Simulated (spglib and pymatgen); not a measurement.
Er(Co2B)6 structure problem

```
CELL_PARAMETERS angstrom
      4.69202     2.70894     2.46964
     -4.69202     2.70894     2.46964
      0.00000    -5.41788     2.46964
ATOMIC_POSITIONS crystal
  Er 0.00000 0.00000 0.00000
  Co 0.86751 0.50000 0.13249
  Co 0.13249 0.50000 0.86751
  Co 0.13249 0.86751 0.50000
  Co 0.86751 0.13249 0.50000
  Co 0.50000 0.13249 0.86751
  Co 0.50000 0.86751 0.13249
  Co 0.81384 0.54465 0.54465
  Co 0.18616 0.45535 0.45535
  Co 0.54465 0.81384 0.54465
  Co 0.45535 0.18616 0.45535
  Co 0.54465 0.54465 0.81384
  Co 0.45535 0.45535 0.18616
  B  0.32226 0.76803 0.76803
  B  0.67774 0.23197 0.23197
  B  0.76803 0.32226 0.76803
  B  0.23197 0.67774 0.23197
  B  0.76803 0.76803 0.32226
  B  0.23197 0.23197 0.67774
```

Question: Convert this structure to an XYZ file.

Answer: 
```xyz
19
Lattice="4.6920 2.7089 2.4696 -4.6920 2.7089 2.4696 0.0000 -5.4179 2.4696" Properties=species:S:1:pos:R:3 pbc="T T T"
Er     4.6920     2.7089     2.4696
Co     1.7244     2.9867     3.7045
Co    -1.7244    -2.9867     3.7045
Co    -3.4487     0.0000     3.7045
Co     3.4487     0.0000     3.7045
Co     1.7244    -2.9867     3.7045
Co    -1.7244     2.9867     3.7045
Co     1.2630     0.7292     4.7001
Co    -1.2630    -0.7292     2.7089
Co    -1.2630     0.7292     4.7001
Co     1.2630    -0.7292     2.7089
Co     0.0000    -1.4584     4.7001
Co     0.0000     1.4584     2.7089
B     -2.0916    -1.2076     4.5894
B      2.0916     1.2076     2.8195
B      2.0916    -1.2076     4.5894
B     -2.0916     1.2076     2.8195
B      0.0000     2.4151     4.5894
B      0.0000    -2.4151     2.8195
```

Coordinates from mp-1188589 of the Materials Project (computed, not measured). (spglib and pymatgen; tolerance 0.01 Å.)
